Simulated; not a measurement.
# 1T-ZnBrI bilayer (AA) in a perpendicular field

Aim: how the 1T-ZnBrI bilayer (AA) screens a field along its normal, and what the field does to its bands. A positive field points along +c.

Calculated with an electronic-structure code; plane-wave DFT, PBE-D3(BJ), built-in PAW, in the first sound run; inputs show where later runs differ.

### Step 1. The structure

The cell holds 6 atoms: 2 I, 2 Zn and 2 Br. Its edges and angles: a = 3.707 Å, b = 3.707 Å, c = 47.368 Å, α = 90.0°, β = 90.0°, γ = 120.0°. Regions: layer 1: 1T-ZnBrI, 3 atoms (1 I, 1 Zn and 1 Br); layer 2: 1T-ZnBrI, 3 atoms (1 I, 1 Zn and 1 Br). Vacuum lies along c.

### Step 2. Relaxation

The starting cell is a guess, so the in-plane lattice and the atoms are relaxed first, with the slab cut off from its images along the normal.

input.yaml

```yaml
crystal:
  lattice:
    - [3.707297, 0.0, 0.0]
    - [-1.8536485, 3.2106133814, 0.0]
    - [0.0, 0.0, 47.3682310955]
  atoms:
    - { symbol: I, position: [0.6666666667, 0.3333333333, 0.4137794371] }
    - { symbol: Zn, position: [0.0, 0.0, 0.4437722776] }
    - { symbol: Br, position: [0.3333333333, 0.6666666667, 0.4656943068] }
    - { symbol: I, position: [0.6666666667, 0.3333333333, 0.5343056932] }
    - { symbol: Zn, position: [0.0, 0.0, 0.5642985336] }
    - { symbol: Br, position: [0.3333333333, 0.6666666667, 0.5862205629] }
  periodic: [true, true, false]
kpoints:
  mp_grid: { grid: [12, 12, 1] }
hamiltonian:
  xc: pbe
  dispersion: d3bj
scf:
  occupations: { method: fermi_dirac, width: 0.05 }
  convergence: { dr2_threshold: 1.0e-09 }
relax:
  f_tol: 0.004
  max_steps: 90
  cell: {}
output:
  write_potential: true
  write_density: true
  volumetric_format: npy
```

The run is started by

```sh
dft run input.yaml --threads 4 --pin off --max-ram 12288MiB --backend cpu --events-out ev --progress --plain --runs-dir out
```

Numbers of over 12 decimals in the logs are rounded to 6 here.

Log:

```text
Warning: relax.cell: scf.convergence.dr2_threshold = 1e-9 eV is looser than the 1.81771570518e-10 eV advised for a relaxation that steers and ends on the stress (1e-10 eV for each atom of the cell: 6, times the square of relax.cell.stress_2d_tol = 0.05 N/m over 18.2 Å (the atoms' height at the walk's start and 5 Å past either face), 2.752e-2 GPa, over a crystal's default 0.05). What an SCF threshold leaves in a stress goes as its square root, and in the free energy as the threshold itself, and one threshold admits the most on a small cell: [figures from the program's tests cut] Set scf.convergence.dr2_threshold to 1.81771570518e-10 eV or tighter. [rest of the remark cut]
Engine: dft, x86_64-unknown-linux-gnu
Pseudopotentials: kind: paw
Pseudopotential: I, paw, valence charge 17, recommended cutoff 420 eV (normal), I.paw
Pseudopotential: Zn, paw, valence charge 12, recommended cutoff 420 eV (normal), Zn.paw
Pseudopotential: Br, paw, valence charge 7, recommended cutoff 420 eV (normal), Br.paw
Functional definition: PBE
  parameter kappa = 0.804
  parameter beta = 0.066725
  exchange = pbe_x(kappa = kappa, mu = beta*pi^2/3)
  correlation = pbe_c(beta = beta)
Crystal: 6 atoms, lattice volume = 563.810 Å³
Basis set: ecut = 420 eV, 11067 PW (Γ), exchange–correlation on 50×50×640 points (8 copies of the dense FFT grid, shifted against one another)
Bands: 44, of which v1, the nominal top of the filled ones, is band 36 counted from 1 (35 counted from 0)
Symmetry: 6 space group operations
Space group: P3m1 (ITA 156), of the structure as read, at distance tolerance 8.3e-5 Å
k-points: 19 of 144 (time reversal used)
Non-local potential: I, projectors of the file, l = 0: 2, l = 1: 2, l = 2: 2, l = 3: 2
Non-local potential: Zn, projectors of the file, l = 0: 2, l = 1: 2, l = 2: 3, l = 3: 1
Non-local potential: Br, projectors of the file, l = 0: 2, l = 1: 2, l = 2: 2
PAW form: soft (Blöchl's): semilocal exchange-correlation on the pseudo side does not see the compensation charge
PAW one-centre angular grid: I, 590 points (default); XC on 64 Gauss nodes
PAW one-centre angular grid: Zn, 590 points (default); XC on 64 Gauss nodes
PAW one-centre angular grid: Br, 110 points (default); XC on 64 Gauss nodes
Initial density: superposition of atomic densities (neutral atoms: chi_scale 0, normalization atom), corrected by the library's trained network
Initial wavefunctions: pseudopotential atomic-orbital guess
Functional: x = pbe(κ = 0.804, μ = 0.219515), c = pbe(β = 0.066725)
SCF iter   1: F=—  HF=-27232.350543 eV  |F-HF|=—  |Δ(HF+E_count)|=         —  Δρ=1.17e-3  dr2=4.63e-2  ethr=1.77e-3  ⟨swp⟩=20.4  Hψ=6991  notcnv=0  defer=14
preconditioner: auto → Resta (q_TF=auto, 1.936 Å⁻¹)  ε∞=1.9  [insulator: Δε(μ)=1.831 eV  Ē_g=11.846 eV  σ=0.050 eV  W_gap=1.00  n_scr=28 (ndim 8)  ℏωp=11.3 eV  f_vac=0.746  D(μ)=0.00/eV (n_scr^D=0)  ε∞_Penn≈1.9  vacuum switching on, ρ_ref=1.0e-2 e/Å³]
SCF iter   2: F=—  HF=-27232.348577 eV  |F-HF|=—  |Δ(HF+E_count)|=   1.97e-3  Δρ=6.89e-4  dr2=1.76e-2  ethr=6.43e-5  ⟨swp⟩=4.9  Hψ=2325  notcnv=0  defer=45
SCF iter   3: F=—  HF=-27232.346085 eV  |F-HF|=—  |Δ(HF+E_count)|=   2.49e-3  Δρ=3.34e-4  dr2=7.39e-4  ethr=2.45e-5  ⟨swp⟩=4.2  Hψ=1503  notcnv=0  defer=45
SCF iter   4: F=—  HF=-27232.346516 eV  |F-HF|=—  |Δ(HF+E_count)|=   4.31e-4  Δρ=9.64e-5  dr2=5.88e-5  ethr=1.03e-6  ⟨swp⟩=3.5  Hψ=2027  notcnv=0  defer=45
SCF iter   5: F=—  HF=-27232.346531 eV  |F-HF|=—  |Δ(HF+E_count)|=   1.59e-5  Δρ=5.62e-5  dr2=1.17e-5  ethr=8.16e-8  ⟨swp⟩=3.1  Hψ=1712  notcnv=0  defer=45
SCF iter   6: F=—  HF=-27232.346540 eV  |F-HF|=—  |Δ(HF+E_count)|=   8.76e-6  Δρ=2.74e-5  dr2=4.62e-6  ethr=1.62e-8  ⟨swp⟩=2.6  Hψ=1673  notcnv=0  defer=45
SCF iter   7: F=—  HF=-27232.346598 eV  |F-HF|=—  |Δ(HF+E_count)|=   5.81e-5  Δρ=1.40e-5  dr2=1.13e-6  ethr=6.41e-9  ⟨swp⟩=2.8  Hψ=1579  notcnv=0  defer=45
SCF iter   8: F=—  HF=-27232.346599 eV  |F-HF|=—  |Δ(HF+E_count)|=   2.08e-7  Δρ=4.76e-6  dr2=1.47e-7  ethr=1.57e-9  ⟨swp⟩=3.1  Hψ=1614  notcnv=0  defer=45
SCF iter   9: F=—  HF=-27232.346599 eV  |F-HF|=—  |Δ(HF+E_count)|=   2.62e-8  Δρ=2.19e-6  dr2=1.71e-8  ethr=2.04e-10  ⟨swp⟩=2.7  Hψ=1481  notcnv=0  defer=45
SCF iter  10: F=—  HF=-27232.346599 eV  |F-HF|=—  |Δ(HF+E_count)|=  9.42e-10  Δρ=5.15e-7  dr2=1.82e-9  ethr=2.38e-11  ⟨swp⟩=3.1  Hψ=1736  notcnv=0  defer=45
SCF iter  11: F=-27232.346599 eV  HF=-27232.346599 eV  |F-HF|=5.46e-10  |Δ(HF+E_count)|=  9.90e-10  Δρ=1.37e-7  dr2=9.28e-11  ethr=1.39e-12  ⟨swp⟩=12.2  Hψ=6856  notcnv=0
SCF 1 converged in 11 iterations: F = -27232.346599 eV  dr2 = 9.28e-11
  greatest PAW one-centre occupation: 0.999 electrons in one spin orbital (limit 2), on the I atom at site 3 (counted from 0), in its partial waves of l = 2
relax step   1: F+E_penalty+E_count = -27232.34659854 eV  Δ(F+E_penalty+E_count) = +0.000e0 eV  max|allowed force component| = 4.346e0 eV/Å  Δτ_max = 0.0000 Å  P = +26.397 N/m  Ω = 563.810 Å³  fix = [c, alpha, beta]  reactions: c +0.000 N/m  (11 SCF iters, accepted)
Crystal: 6 atoms, lattice volume = 576.496 Å³
Basis set: ecut = 420 eV, 11343 PW (Γ), exchange–correlation on 50×50×640 points (8 copies of the dense FFT grid, shifted against one another)
Initial density: handed on by an earlier stage of this run
Initial wavefunctions: those handed on with the density
iter 1 solved again at ethr=8.82e-5 eV; its pass at ethr=3.10e-3 eV (dr2=6.35e-2 eV) is discarded
SCF iter   1: F=—  HF=-27234.654466 eV  |F-HF|=—  |Δ(HF+E_count)|=         —  Δρ=3.85e-3  dr2=6.10e-2  ethr=8.82e-5  ⟨swp⟩=4.5  Hψ=6369  notcnv=0  defer=1
preconditioner: auto → Resta (q_TF=auto, 1.929 Å⁻¹)  ε∞=1.9  [insulator: Δε(μ)=1.910 eV  Ē_g=11.482 eV  σ=0.050 eV  W_gap=1.00  n_scr=28 (ndim 8)  ℏωp=11.2 eV  f_vac=0.739  D(μ)=0.00/eV (n_scr^D=0)  ε∞_Penn≈1.9  vacuum switching on, ρ_ref=9.6e-3 e/Å³]
SCF iter   2: F=—  HF=-27234.645874 eV  |F-HF|=—  |Δ(HF+E_count)|=   8.59e-3  Δρ=1.84e-3  dr2=1.53e-2  ethr=8.47e-5  ⟨swp⟩=4.8  Hψ=1471  notcnv=0  defer=2
SCF iter   3: F=—  HF=-27234.646483 eV  |F-HF|=—  |Δ(HF+E_count)|=   6.09e-4  Δρ=7.21e-4  dr2=1.20e-2  ethr=2.13e-5  ⟨swp⟩=5.1  Hψ=2267  notcnv=0  defer=10
SCF iter   4: F=—  HF=-27234.645010 eV  |F-HF|=—  |Δ(HF+E_count)|=   1.47e-3  Δρ=1.98e-4  dr2=2.54e-4  ethr=1.67e-5  ⟨swp⟩=2.1  Hψ=1088  notcnv=0  defer=28
SCF iter   5: F=—  HF=-27234.645137 eV  |F-HF|=—  |Δ(HF+E_count)|=   1.27e-4  Δρ=1.32e-4  dr2=1.10e-4  ethr=3.52e-7  ⟨swp⟩=3.2  Hψ=1845  notcnv=0  defer=28
[...]
relax step   4: F+E_penalty+E_count = -27235.47018605 eV  Δ(F+E_penalty+E_count) = -2.221e-1 eV  max|allowed force component| = 3.492e-1 eV/Å  Δτ_max = 0.1921 Å  P = +1.693 N/m  Ω = 615.181 Å³  energy of the carried Pulay correction = -5.669e-3 eV  fix = [c, alpha, beta]  reactions: c +0.000 N/m  (11 SCF iters, accepted)
[...]
relax step   5: F+E_penalty+E_count = -27235.50841562 eV  Δ(F+E_penalty+E_count) = -3.823e-2 eV  max|allowed force component| = 6.721e-2 eV/Å  Δτ_max = 0.1637 Å  P = -0.112 N/m  Ω = 626.193 Å³  energy of the carried Pulay correction = -6.821e-3 eV  fix = [c, alpha, beta]  reactions: c -0.000 N/m  (11 SCF iters, accepted)
[...]
relax step   6: F+E_penalty+E_count = -27235.50881694 eV  Δ(F+E_penalty+E_count) = -4.013e-4 eV  max|allowed force component| = 3.899e-2 eV/Å  Δτ_max = 0.0166 Å  P = +0.011 N/m  Ω = 626.933 Å³  energy of the carried Pulay correction = -6.898e-3 eV  fix = [c, alpha, beta]  reactions: c +0.000 N/m  (10 SCF iters, accepted)
[...]
relax step   7: F+E_penalty+E_count = -27235.50932956 eV  Δ(F+E_penalty+E_count) = -5.126e-4 eV  max|allowed force component| = 1.863e-3 eV/Å  Δτ_max = 0.0095 Å  P = -0.015 N/m  Ω = 626.121 Å³  energy of the carried Pulay correction = -6.814e-3 eV  fix = [c, alpha, beta]  reactions: c -0.000 N/m  (8 SCF iters, accepted)
[...]
relax step   8: F+E_penalty+E_count = -27235.51353572 eV  Δ(F+E_penalty+E_count) = -4.206e-3 eV  max|allowed force component| = 2.649e-3 eV/Å  Δτ_max = 0.0000 Å  P = -0.050 N/m  Ω = 626.121 Å³  fix = [c, alpha, beta]  reactions: c -0.000 N/m  stress off target by 5.05e-2 N/m on what of the cell is left free  SCF on the basis re-selected at this cell (its energy is not comparable with the rows above)  (9 SCF iters)
[...]
relax step   9: F+E_penalty+E_count = -27235.51359104 eV  Δ(F+E_penalty+E_count) = -5.533e-5 eV  max|allowed force component| = 1.664e-3 eV/Å  Δτ_max = 0.0008 Å  P = +0.004 N/m  Ω = 625.554 Å³  energy of the carried Pulay correction = +3.768e-5 eV  fix = [c, alpha, beta]  reactions: c +0.000 N/m  (6 SCF iters, accepted)
iter 1 solved again at ethr=7.34e-6 eV; its pass at ethr=3.10e-3 eV (dr2=5.28e-3 eV) is discarded
SCF iter   1: F=—  HF=-27235.513494 eV  |F-HF|=—  |Δ(HF+E_count)|=         —  Δρ=3.50e-6  dr2=4.06e-8  ethr=7.34e-6  ⟨swp⟩=4.8  Hψ=9025  notcnv=0
eigensolver tolerance schedule: the retry pair's looser diagonalisation over-reported the residual by 130222.76 of it (diagonalisation noise at an unbounded share of the residual, at the tolerance the schedule requests for it); recorded, not acted on — ethr = c·dr2/N_el stays at c = 1.0e-1
preconditioner: auto → Resta (q_TF=auto, 1.903 Å⁻¹)  ε∞=2.0  [insulator: Δε(μ)=1.807 eV  Ē_g=10.869 eV  σ=0.050 eV  W_gap=1.00  n_scr=70 (ndim 8)  ℏωp=10.7 eV  f_vac=0.719  D(μ)=0.00/eV (n_scr^D=0)  ε∞_Penn≈2.0  vacuum switching on, ρ_ref=8.6e-3 e/Å³]
SCF iter   2: F=—  HF=-27235.513557 eV  |F-HF|=—  |Δ(HF+E_count)|=   6.29e-5  Δρ=2.09e-6  dr2=2.73e-8  ethr=5.64e-11  ⟨swp⟩=7.4  Hψ=4271  notcnv=0
SCF iter   3: F=—  HF=-27235.513557 eV  |F-HF|=—  |Δ(HF+E_count)|=   1.09e-8  Δρ=1.10e-6  dr2=3.71e-9  ethr=3.79e-11  ⟨swp⟩=2.1  Hψ=1255  notcnv=0
SCF iter   4: F=—  HF=-27235.513557 eV  |F-HF|=—  |Δ(HF+E_count)|=  2.73e-10  Δρ=6.64e-7  dr2=1.76e-9  ethr=5.16e-12  ⟨swp⟩=2.2  Hψ=1275  notcnv=0
SCF iter   5: F=-27235.513557 eV  HF=-27235.513557 eV  |F-HF|=5.09e-10  |Δ(HF+E_count)|=  4.73e-11  Δρ=2.28e-7  dr2=6.88e-10  ethr=1.39e-12  ⟨swp⟩=19.8  Hψ=7440  notcnv=0
SCF 10 converged in 5 iterations: F = -27235.513557 eV  dr2 = 6.88e-10
relax step  10: F+E_penalty+E_count = -27235.51355678 eV  Δ(F+E_penalty+E_count) = +3.426e-5 eV  max|allowed force component| = 1.685e-3 eV/Å  Δτ_max = 0.0000 Å  P = +0.004 N/m  Ω = 625.554 Å³  fix = [c, alpha, beta]  reactions: c +0.000 N/m  stress off target by 3.90e-3 N/m on what of the cell is left free  SCF on the basis re-selected at this cell (its energy is not comparable with the rows above)  (5 SCF iters)
basis re-selected at this cell: Δ(F+E_penalty+E_count) = +3.426e-5 eV, ΔP = +0.000 N/m vs the last step (what re-selecting the basis moved, of the pressure what is left beyond the Pulay correction that the steps carried, after the strain that the cell walked since its last selection, with what the two solves' SCF thresholds leave and, on support functions, any second-order correction that the steps lacked; it is no m [...]
WARN: The output density's exchange-correlation potential varies sharply where the density is thin. Do not read a vacuum level from v_tot or v_xc, or from such a field of the output density. On a cell that repeats whose density bears no net charge and no dipole along the vacuum's axis use v_es (v_loc + v_h of the components); under efield.dipole_correction with no amplitude use v_es + v_field, which holds any externa [...]
SCF converged after 5 iterations
Free energy (F): -27235.513557 eV
Harris-Foulkes:  -27235.513557 eV  (|F-HF|=5.09e-10)
Internal energy: -27235.513557 eV  (E = F + TS)
E sigma→0 (E₀):  -27235.513557 eV
Fermi energy:    -4.931104 eV
--- Per-component energies (eV) ---
  E_band       = -1600.222192
  E_kinetic    = 905.077904
  E_local      = -287067.740894  (includes V_loc(G=0)·N_el)
  E_nonlocal   = 1194.510005
  E_hartree    = 142797.674933
  E_xc         = -1056.078377
  E_vxc        = -563.977149  (∫ρ·V_xc dr)
  E_paw        = -17789.374061  (= ΣΔE_a)
  E_vpaw       = -1663.437893  (= ΣTr[D̂ρ^β])
  E_aug_tail   = -0.000719  (compensation charges beyond the density's cutoff)
  E_ewald      = 133781.999180
  E_disp       = -1.581527  (pairwise vdW)
  E_smearing   = -0.000000  (= −TS)
  E_closure    = -0.000000  (closes the sum)
  Σ components = -27235.513557   (vs F -27235.513557, Δ=0.00e0)
--- Forces (eV/Å), atoms counted from 1 ---
  atom   1  I      0.00000000    -0.00000000    -0.00163959
  atom   2  Zn     0.00000000    -0.00000000     0.00168511
  atom   3  Br     0.00000000     0.00000000    -0.00006955
  atom   4  I      0.00000000    -0.00000000    -0.00159627
  atom   5  Zn     0.00000000     0.00000000     0.00165968
  atom   6  Br     0.00000000     0.00000000    -0.00004079
  max |Σ_I F_I| component: 1.41e-6 eV/Å
--- 2D stress c σ (N/m, compression-positive) ---
        0.003895       0.000000       0.000000
        0.000000       0.003895      -0.000000
        0.000000      -0.000000       0.000000
  P = ½ c Tr σ = 0.0039 N/m
--- Band table (eV; the first three rows and the last of 19) ---
  k-point 0: bands = [... 32 lower, -6.1556, -6.1556, -5.8391, -5.8391, -3.6297, -2.9533, -1.5092, -1.1139, ... 4 higher]
  k-point 1: bands = [... 32 lower, -6.5271, -6.2111, -6.2004, -5.8924, -3.3541, -2.7824, -1.1852, -0.8106, ... 4 higher]
  k-point 2: bands = [... 32 lower, -7.0202, -6.8108, -6.3509, -6.0255, -2.9709, -2.5733, -1.0590, -0.6527, ... 4 higher]
  k-point 18: bands = [... 32 lower, -7.6754, -7.2701, -7.1393, -6.7800, -3.3231, -2.8268, -0.3774, 0.3732, ... 4 higher]
  the weakly bound empty levels are not read free of the cell's end (no_gap_told)
--- Relaxed structure (8 steps of the walk, 8 accepted, 2 SCFs on fresh bases) ---
  F+E_penalty+E_count = -27235.51355678 eV   max|allowed force component| = 1.685e-3 eV/Å   (the final SCF, on the basis selected at the relaxed cell)
  cell:  # Å, volume = 625.5540 Å³
    - [3.905022, 1.4634601196083077e-17, 0]
    - [-1.952511, 3.381848, 0]
    - [0, 0, 47.3682310955]
  atoms:
    - { symbol: I, position: [0.666667, 0.333333, 0.399600] }
    - { symbol: Zn, position: [-8.495372496567308e-18, 0, 0.434789] }
    - { symbol: Br, position: [0.333333, 0.666667, 0.465169] }
    - { symbol: I, position: [0.666667, 0.333333, 0.535923] }
    - { symbol: Zn, position: [6.375113697916351e-18, 0, 0.571040] }
    - { symbol: Br, position: [0.333333, 0.666667, 0.601550] }
```

Wall time 99 s (4 threads of Intel Xeon Platinum 8488C (Sapphire Rapids), shared host); peak memory 1.3 GiB.

Relaxation path:

```csv
step,energy less that of the first step (eV),largest force component (eV/Å),volume (Å³)
1,0.0000,4.3458,563.81
2,-2.2986,1.9540,576.50
3,-2.9015,0.9176,595.34
4,-3.1236,0.3492,615.18
5,-3.1618,0.0672,626.19
6,-3.1622,0.0390,626.93
7,-3.1627,0.0019,626.12
8*,-3.1669,0.0026,626.12
9,-3.1670,0.0017,625.55
10*,-3.1670,0.0017,625.55
```

Relaxation steps marked * repeat the geometry before them on a plane-wave basis chosen anew for their cell, so energy and pressure can jump there.

The run keeps the 6 symmetry operations that it works with, so distortions that break them were not tested.

```
cell as run  before  after  change
      a (Å)   3.707  3.905  +5.3 %
      b (Å)   3.707  3.905  +5.3 %
```

The atoms that moved most (Å, along periodic axes as changes of fractional coordinates times the final cell, across vacuum about the mean position):

```
atom     dx     dy      dz  length
 Br6  0.000  0.000   0.726   0.726
  I1  0.000  0.000  -0.672   0.672
 Zn2  0.000  0.000  -0.426   0.426
 Zn5  0.000  0.000   0.319   0.319
  I4  0.000  0.000   0.077   0.077
 Br3  0.000  0.000  -0.025   0.025
```

The relaxed structure:

```xyz
6
Lattice="3.9050 0.0000 0.0000 -1.9525 3.3818 0.0000 0.0000 0.0000 47.3682" Properties=species:S:1:pos:R:3
I     1.9525    1.1273   18.9283
Zn    0.0000    0.0000   20.5952
Br    0.0000    2.2546   22.0343
I     1.9525    1.1273   25.3857
Zn    0.0000    0.0000   27.0491
Br    0.0000    2.2546   28.4944
```

The lattice constant a goes from 3.707 to 3.905 Å.

(Continued in part 2 of 4.)

[Logs are printed without paths, hosts, clocks, repeated set-up lines and the standing remarks that a program may print on its own settings, such as how far it seeks lower states.]

[Hosts, paths, dates, database ids (printed as entryN), source tags and the programs' standing remarks are cut or masked in the printed files.]

[Maps of the electrostatic potential energy from the program leave out the sawtooth potential of an applied field or a dipole correction, so their vacuum need not be flat; planar profiles and work functions include it.]
